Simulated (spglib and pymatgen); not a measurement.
**Bi$_{2}$Pd$_{5}$ in C2/m**

Space group C2/m (No. 12); a = 14.3038 Å, b = 5.8691 Å, c = 6.8021 Å, α = 90.00°, β = 117.31°, γ = 90.00°

```tsv
atom	site	symmetry	x	y	z
Bi	4i	m	0.3995	0.0000	0.0954
Bi	4i	m	0.1293	0.0000	0.3547
Pd	8j	1	0.2734	0.2514	0.2358
Pd	4h	2	0.5000	0.2486	0.5000
Pd	4i	m	0.4036	0.5000	0.0887
Pd	4i	m	0.1330	0.5000	0.3581
```

### Question
Expand the sites to the full conventional cell.

### Answer
28 atoms, in fractional coordinates:

```tsv
atom	x	y	z
Bi	0.1005	0.5000	0.9046
Bi	0.3995	0.0000	0.0954
Bi	0.6005	0.0000	0.9046
Bi	0.8995	0.5000	0.0954
Bi	0.1293	0.0000	0.3547
Bi	0.3707	0.5000	0.6453
Bi	0.6293	0.5000	0.3547
Bi	0.8707	0.0000	0.6453
Pd	0.2266	0.2486	0.7642
Pd	0.2266	0.7514	0.7642
Pd	0.2734	0.2514	0.2358
Pd	0.2734	0.7486	0.2358
Pd	0.7266	0.2514	0.7642
Pd	0.7266	0.7486	0.7642
Pd	0.7734	0.2486	0.2358
Pd	0.7734	0.7514	0.2358
Pd	0.0000	0.2514	0.5000
Pd	0.0000	0.7486	0.5000
Pd	0.5000	0.2486	0.5000
Pd	0.5000	0.7514	0.5000
Pd	0.0964	0.0000	0.9113
Pd	0.4036	0.5000	0.0887
Pd	0.5964	0.5000	0.9113
Pd	0.9036	0.0000	0.0887
Pd	0.1330	0.5000	0.3581
Pd	0.3670	0.0000	0.6419
Pd	0.6330	0.0000	0.3581
Pd	0.8670	0.5000	0.6419
```

Coordinates from mp-30464 of the Materials Project (computed, not measured). (spglib and pymatgen; tolerance 0.01 Å.)
